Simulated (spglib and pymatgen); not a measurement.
# Dy(BRh)₄ in P4₂/nmc

Space group P4₂/nmc, origin choice 1 (No. 137); a = b = 5.3426 Å, c = 7.4625 Å, α = β = γ = 90.00°

| atom | site | symmetry | x | y | z |
|---|---|---|---|---|---|
| Dy | 2a | -4m2 | 0.0000 | 0.0000 | 0.0000 |
| B | 8g | .m. | 0.3311 | 0.0000 | 0.3484 |
| Rh | 8g | .m. | 0.0000 | 0.2492 | 0.3557 |

The cell is strained by -3 % along [100]; perpendicular directions and fractional coordinates are kept.

Q: Give the symmetry of the changed crystal and its independent sites.

A: Orthorhombic, point group mmm (order 8, from 16), Pearson symbol oP18. Geometry alone; nothing is said of energy. Sites in one of the equivalent settings:

Space group Pmmn, origin choice 1 (No. 59); a = 5.182 Å, b = 5.343 Å, c = 7.462 Å, α = 90.00°, β = 90.00°, γ = 90.00°

| atom | site | symmetry | x | y | z |
|---|---|---|---|---|---|
| Dy | 2a | mm2 | 0.0000 | 0.0000 | 0.7500 |
| B | 4f | .m. | 0.3311 | 0.0000 | 0.0984 |
| B | 4e | m.. | 0.0000 | 0.3311 | 0.4016 |
| Rh | 4f | .m. | 0.2492 | 0.0000 | 0.3943 |
| Rh | 4e | m.. | 0.0000 | 0.2492 | 0.1057 |

Structure: Materials Project mp-1105740, relaxed with DFT. Worked out with spglib and pymatgen to 0.01 Å.
